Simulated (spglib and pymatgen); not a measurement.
Er2(SeO3)3 structure problem

Space group P-1 (No. 2); a = 6.9420 Å, b = 7.9685 Å, c = 8.8758 Å, α = 71.69°, β = 70.36°, γ = 66.23°

| atom | site | symmetry | x | y | z |
|---|---|---|---|---|---|
| Er | 2i | 1 | 0.6671 | 0.2733 | 0.4097 |
| Er | 2i | 1 | 0.2578 | 0.2638 | 0.2042 |
| Se | 2i | 1 | 0.4271 | 0.7767 | 0.1961 |
| Se | 2i | 1 | 0.8537 | 0.2491 | 0.0338 |
| Se | 2i | 1 | 0.1159 | 0.2400 | 0.5902 |
| O | 2i | 1 | 0.6521 | 0.7947 | 0.0501 |
| O | 2i | 1 | 0.6403 | 0.0560 | 0.6936 |
| O | 2i | 1 | 0.5180 | 0.5938 | 0.3498 |
| O | 2i | 1 | 0.1686 | 0.5645 | 0.1213 |
| O | 2i | 1 | 0.5914 | 0.2892 | 0.1493 |
| O | 2i | 1 | 0.3472 | 0.2487 | 0.4388 |
| O | 2i | 1 | 0.0348 | 0.7040 | 0.5502 |
| O | 2i | 1 | 0.1565 | 0.0107 | 0.6567 |
| O | 2i | 1 | 0.9326 | 0.3086 | 0.1681 |

Q: Which lines does a powder of this crystal give with Cu Kα radiation (λ = 1.54184 Å)?

A: Simulated powder pattern, Cu Kα, λ = 1.54184 Å (kinematic, ideal powder, no thermal factors, no anomalous dispersion; the 30 strongest lines at most, above 1 %, up to 2θ = 90°):

| 2θ (°) | d (Å) | I/Imax (%) | hkl |
|---|---|---|---|
| 10.82 | 8.178 | 8.3 | (001) |
| 14.69 | 6.031 | 25 | (011) |
| 18.12 | 4.896 | 16 | (0 -1 1) |
| 23.02 | 3.864 | 8.1 | (102) |
| 24.96 | 3.567 | 100 | (020) |
| 25.72 | 3.464 | 85 | (211) |
| 28.97 | 3.082 | 33 | (-1 0 2)+(200) |
| 30.36 | 2.944 | 17 | (113) |
| 31.50 | 2.840 | 19 | (1 1 -2) |
| 31.74 | 2.819 | 23 | (-1 1 2) |
| 32.56 | 2.750 | 28 | (103) |
| 33.27 | 2.693 | 31 | (123) |
| 35.69 | 2.515 | 20 | (2 -1 1) |
| 36.59 | 2.456 | 23 | (231) |
| 38.41 | 2.344 | 11 | (1 2 -2) |
| 39.23 | 2.297 | 7.9 | (-1 0 3) |
| 44.20 | 2.049 | 7.8 | (313) |
| 46.46 | 1.954 | 8.4 | (3 1 -1) |
| 48.49 | 1.878 | 9.1 | (1 -2 3) |
| 48.59 | 1.874 | 8.6 | (-1 3 2) |
| 50.02 | 1.823 | 12 | (143) |
| 50.58 | 1.805 | 9.1 | (314) |
| 51.22 | 1.784 | 13 | (040) |
| 51.42 | 1.777 | 12 | (334) |
| 52.86 | 1.732 | 7.9 | (422) |
| 53.63 | 1.709 | 13 | (3 3 -1)+(3 1 -2) |
| 56.06 | 1.640 | 8.2 | (3 -1 3)+(431) |
| 56.25 | 1.636 | 8.0 | (005) |
| 56.86 | 1.619 | 7.7 | (025) |
| 64.82 | 1.438 | 7.5 | (354) |

The structure is the DFT-relaxed one (GGA, GGA+U or r2SCAN) of Materials Project entry mp-31352. By spglib and pymatgen, symprec 0.01 Å.
